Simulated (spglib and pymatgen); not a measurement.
Total pair distribution g(r) of the ideal crystal, all pairs weighted alike, broadened by a Gaussian of σ = 0.08 Å:

```
r (Å) | g(r)
      2.3 |  0.00
      2.4 |  0.02
      2.5 | ### 0.43
      2.6 | ############### 2.00
      2.7 | ################## 2.34
      2.8 | ######### 1.15
      2.9 | ### 0.42
      3.0 | ######## 1.07
      3.1 | ####################### 3.09
      3.2 | ############################## 3.97
      3.3 | ######################### 3.24
      3.4 | ########### 1.44
      3.5 | ## 0.26
      3.6 | ## 0.32
      3.7 | #### 0.57
      3.8 | ####### 0.95
      3.9 | ####### 0.96
      4.0 | ## 0.26
      4.1 |  0.02
      4.2 |  0.06
      4.3 | ### 0.43
      4.4 | ######## 1.01
      4.5 | ############# 1.70
      4.6 | ############# 1.78
      4.7 | #### 0.51
      4.8 | # 0.08
      4.9 | ## 0.25
      5.0 | #### 0.51
      5.1 | ###### 0.79
      5.2 | ####### 0.94
      5.3 | ######### 1.16
      5.4 | ######### 1.21
      5.5 | ############# 1.69
      5.6 | ################# 2.29
      5.7 | ################ 2.16
      5.8 | ############## 1.82
      5.9 | ######### 1.23
      6.0 | #### 0.46
```

**Question.** To which candidate does the pair distribution belong?
A) TbSb2Pd, P4/nmm, origin choice 1 (No. 129), a = b = 4.4949 Å, c = 9.4830 Å, α = β = γ = 90.00°
B) TbBRh3, Pm-3m (No. 221), a = b = c = 4.1792 Å, α = β = γ = 90.00°
C) TbSbRh, Pnma (No. 62), a = 7.1858 Å, b = 4.5549 Å, c = 7.7948 Å, α = β = γ = 90.00°
D) TbCuSb2, P4/nmm, origin choice 1 (No. 129), a = b = 4.2984 Å, c = 9.8828 Å, α = β = γ = 90.00°

**Answer.** C, TbSbRh, Pnma (No. 62), a = 7.1858 Å, b = 4.5549 Å, c = 7.7948 Å, α = β = γ = 90.00°

Other candidates: TbBRh3, DFT-relaxed, Materials Project mp-3869; TbCuSb2, DFT-relaxed, Materials Project mp-22485; TbSb2Pd, DFT-relaxed, Materials Project mp-1095192.

Coordinates from mp-22115 of the Materials Project (computed, not measured). By spglib and pymatgen, symprec 0.01 Å.
